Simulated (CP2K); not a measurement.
CP2K 2026.2, DFT, PBE, Gaussian and plane waves, DZVP-MOLOPT bases, GTH-PBE potentials: diamond-structure Si, atoms displaced (Si8), 8 atoms. Basis and mesh were picked for this test and aren't claimed converged.

```json
{
  "cell": "5.43, 5.43, 5.43 Å; 90, 90, 90°",
  "distance_to_the_nearest_atom": "2.29 to 2.35 Å",
  "SCF method": "diagonalisation with mixing (no OT or OUTER_SCF section)",
  "task": "scf",
  "basis": "Si=DZVP-MOLOPT-SR-GTH-q4",
  "GLOBAL/RUN_TYPE": "ENERGY_FORCE",
  "GLOBAL/PRINT_LEVEL": "LOW",
  "QS/METHOD": "GPW",
  "QS/EPS_DEFAULT": "1e-12",
  "MGRID/CUTOFF": "280 Ry",
  "MGRID/REL_CUTOFF": "50 Ry",
  "SCF/SCF_GUESS": "ATOMIC",
  "SCF/EPS_SCF": "1e-06",
  "SCF/MAX_SCF": "150",
  "SCF/DIAGONALIZATION/ALGORITHM": "STANDARD",
  "SCF/MIXING/METHOD": "BROYDEN_MIXING",
  "SCF/MIXING/ALPHA": "0.4",
  "SCF/MIXING/NBUFFER": "8",
  "KPOINTS/SCHEME": "MONKHORST-PACK 4 4 4",
  "KPOINTS/GAMMA_CENTERED": "T",
  "KPOINTS/PARALLEL_GROUP_SIZE": "0",
  "GLOBAL/PREFERRED_DIAG_LIBRARY": "ELPA (default)",
  "SCF/MIXING/BETA": "0.5 (default)",
  "MGRID/NGRIDS": "4 (default)",
  "basis_functions": "104"
}
```

It runs on a single node (Intel Xeon 6 (Granite Rapids), 96 cores on 1 socket, 2 hardware threads a core, 3 L3 cache groups, 3 NUMA nodes).

Run on 32 ranks, it takes 4.1 s from launch to exit:

```bash
OMP_NUM_THREADS=1 mpirun -np 32 cp2k.psmp -i run.inp
```

From its output:

```
 DBCSR| CPU Multiplication driver                                           BLAS (U)
 DBCSR| MPI: Number of processes                                              32
 DBCSR| OMP: Max number of threads                                             1
 GLOBAL| Run type                                                   ENERGY_FORCE
 GLOBAL| FFT library                                                       FFTW3
 GLOBAL| Diagonalization library                                            ELPA
 GLOBAL| Matrix multiplication library                                     COSMA
 GLOBAL| Grid backend                                                       AUTO
 GLOBAL| Total number of message passing processes                            32
 GLOBAL| Number of threads for this process                                    1
                             - Atoms:                                          8
                             - Spherical basis functions:                    104
                        Mixing method:                            BROYDEN_MIXING
 Number of electrons:                                                         32
 Number of occupied orbitals:                                                 16
 Number of molecular orbitals:                                                16
 Number of orbital functions:                                                104
 MEMORY| Estimated peak process memory [MiB]                                 361
...
 SUBROUTINE                       CALLS  ASD         SELF TIME        TOTAL TIME
                                MAXIMUM       AVERAGE  MAXIMUM  AVERAGE  MAXIMUM
 CP2K                                 1  1.0    0.004    0.006    2.903    2.903
 qs_forces                            1  2.0    0.000    0.000    2.870    2.870
 qs_energies                          1  3.0    0.001    0.001    2.813    2.813
 scf_env_do_scf                       1  4.0    0.000    0.000    2.704    2.704
 scf_env_do_scf_inner_loop           10  5.0    0.001    0.001    2.704    2.704
 qs_scf_new_mos_kp                   10  6.0    0.000    0.000    2.355    2.410
 do_general_diag_kp                  10  7.0    0.004    0.004    2.355    2.410
 cp_cfm_geeig                       360  8.0    0.001    0.001    1.637    1.639
 cp_cfm_heevd                       360  9.0    0.000    0.000    1.370    1.374
 cp_cfm_heevd_base                  360 10.0    1.370    1.374    1.370    1.374
 mp_alltoall_i22                   5656  9.7    0.189    0.327    0.189    0.327
 dbcsr_desymmetrize_deep           3188  8.3    0.016    0.017    0.208    0.313
 copy_dbcsr_to_fm                  1676  7.8    0.005    0.005    0.299    0.312
 dbcsr_complete_redistribute       2468  9.1    0.032    0.037    0.264    0.287
 kpoint_density_matrices             11  7.7    0.001    0.001    0.182    0.182
 parallel_gemm_fm_cosma            1584  8.7    0.180    0.181    0.180    0.181
 rebuild_ks_matrix                   11  6.7    0.000    0.000    0.127    0.180
 qs_ks_build_kohn_sham_matrix        11  7.7    0.002    0.002    0.127    0.180
 qs_ks_update_qs_env                 10  6.0    0.000    0.000    0.130    0.175
 cp_cfm_triangular_multiply        1080  9.0    0.143    0.152    0.143    0.152
 sum_up_and_integrate                11  8.7    0.000    0.000    0.087    0.140
 integrate_v_rspace                  11  9.7    0.001    0.001    0.086    0.139
 qs_rho_update_rho_low               11  6.0    0.000    0.000    0.139    0.139
 calculate_rho_elec                  11  7.0    0.001    0.001    0.139    0.139
 transfer_rs2pw                      45  9.0    0.000    0.000    0.071    0.137
 density_rs2pw                       11  8.0    0.000    0.000    0.075    0.136
 transfer_rs2pw_140                  12  9.8    0.005    0.006    0.065    0.131
 mp_sendrecv_dv                    1395 11.0    0.064    0.129    0.064    0.129
 kpoint_density_transform            11  7.7    0.002    0.002    0.126    0.127
 grid_integrate_task_list            11 10.7    0.064    0.117    0.064    0.117
 grid_collocate_task_list            11  8.0    0.062    0.107    0.062    0.107
 copy_fm_to_dbcsr                   792  8.7    0.001    0.002    0.076    0.091
 cp_fm_start_copy_general          2304  8.2    0.014    0.024    0.080    0.085
 mp_cart_sub                       3356  9.8    0.077    0.079    0.077    0.079
 write_kpoints_restart               10  6.0    0.000    0.000    0.074    0.074
 cp_cfm_cholesky_decompose          360  9.0    0.065    0.067    0.065    0.067
 rskp_transform                     756  7.9    0.032    0.062    0.032    0.062
 cp_cfm_triangular_invert           360  9.0    0.045    0.048    0.045    0.048
 mp_alltoall_d11v                 16968 10.2    0.039    0.048    0.039    0.048
 cp_fm_write_unformatted            164  7.0    0.018    0.044    0.018    0.047
 mp_allgather_i                    4608  9.2    0.036    0.043    0.036    0.043
 mp_sum_d                          4114  8.8    0.024    0.042    0.024    0.042
 fft_wrap_pw1pw2                    197 10.9    0.000    0.001    0.035    0.040
 mp_alltoall_i11v                 10592  9.9    0.033    0.039    0.033    0.039
 compute_matrix_w                     1  4.0    0.000    0.000    0.038    0.038
 fft3d_ps                           197 12.9    0.007    0.007    0.028    0.033
```

Each time is the median wall time of two to five repeats, run one at a time on the otherwise empty machine; start-up is included. Unless noted, each process is bound to its own block of adjacent cores. The build: conda-forge: MPICH, OpenMP, OpenBLAS, FFTW, ScaLAPACK, ELPA, COSMA, DBCSR on BLAS; another build can shift the numbers. Scratch files lie in a memory file system.

Problem. Read the timing block: which change would cut the largest part, on the same cores and with the result kept within 1.0 meV/atom in energy, 10 meV/Å in forces (largest component)?

Solution. The largest part is dense diagonalisation and Cholesky (ELPA, syevd, cholesky), 39 % of the time from launch to exit. Inside it, the own time of cp_cfm_heevd_base takes 1.4 s of 1.6 s. One change that relieves it (others may too): going from KPOINTS/PARALLEL_GROUP_SIZE = 0 to KPOINTS/PARALLEL_GROUP_SIZE = 8, one of the fastest of the measured ones that keep the result: 4.1 s to 2.6 s (1.6× as fast). The largest move is in dense diagonalisation and Cholesky (ELPA, syevd, cholesky): 1.6 s to 0.28 s. The own time of cp_cfm_heevd_base goes from 1.4 s to 0.22 s, most of the change. These two results differ by: energy under 0.001 meV/atom, forces (largest component) equal as printed. Others tried: KPOINTS/PARALLEL_GROUP_SIZE = -1 (default) (2.6 s); KPOINTS/PARALLEL_GROUP_SIZE = 32 (4.1 s). Launch, exit and the like take 1.2 s of the 2.6 s. 2 further settings of this study gave no repeated timing (cut by our limit, run once, or disturbed).
